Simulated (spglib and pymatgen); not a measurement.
Total pair distribution g(r) of the ideal crystal, all pairs weighted alike, broadened by a Gaussian of σ = 0.08 Å:

```
r (Å) | g(r)
      2.1 |  0.00
      2.2 |  0.01
      2.3 | # 0.33
      2.4 | ############# 3.13
      2.5 | ############################## 7.49
      2.6 | #################### 5.03
      2.7 | #### 1.06
      2.8 |  0.07
      2.9 |  0.00
      3.0 |  0.00
      3.1 |  0.00
      3.2 |  0.00
      3.3 |  0.02
      3.4 | # 0.31
      3.5 | ###### 1.38
      3.6 | ####### 1.84
      3.7 | ### 0.66
      3.8 |  0.06
      3.9 |  0.08
      4.0 | ## 0.43
      4.1 | ## 0.48
      4.2 | ## 0.40
      4.3 | ######### 2.18
      4.4 | ################ 3.98
      4.5 | ####### 1.81
      4.6 | # 0.37
      4.7 | ##### 1.28
      4.8 | ######### 2.25
      4.9 | #### 1.01
      5.0 | ### 0.64
      5.1 | #### 1.04
      5.2 | ## 0.42
      5.3 |  0.04
      5.4 |  0.01
      5.5 | # 0.16
      5.6 | #### 1.08
      5.7 | ###### 1.60
      5.8 | ## 0.60
      5.9 | ### 0.81
      6.0 | ###### 1.50
```

### Question
Which structure gives this pair distribution?
(A) V3Fe, Fm-3m (No. 225), a = b = c = 5.7981 Å, α = β = γ = 90.00°
(B) Mn3Fe, Pmmm (No. 47), a = 2.6930 Å, b = 3.7650 Å, c = 5.2774 Å, α = β = γ = 90.00°
(C) Fe3Re, P6₃/mmc (No. 194), a = b = 5.0945 Å, c = 4.0597 Å, α = β = 90.00°, γ = 120.00°
(D) Re6P13, R-3, hexagonal axes (No. 148), a = b = 15.7675 Å, c = 8.3940 Å, α = β = 90.00°, γ = 120.00°

### Answer
C, Fe3Re, P6₃/mmc (No. 194), a = b = 5.0945 Å, c = 4.0597 Å, α = β = 90.00°, γ = 120.00°

Other candidates: Re6P13, DFT-relaxed, Materials Project mp-22437; Mn3Fe, DFT-relaxed, Materials Project mp-999545; V3Fe, DFT-relaxed, Materials Project mp-1187697.

Structure: Materials Project mp-865212, relaxed with DFT. By spglib and pymatgen, symprec 0.01 Å.
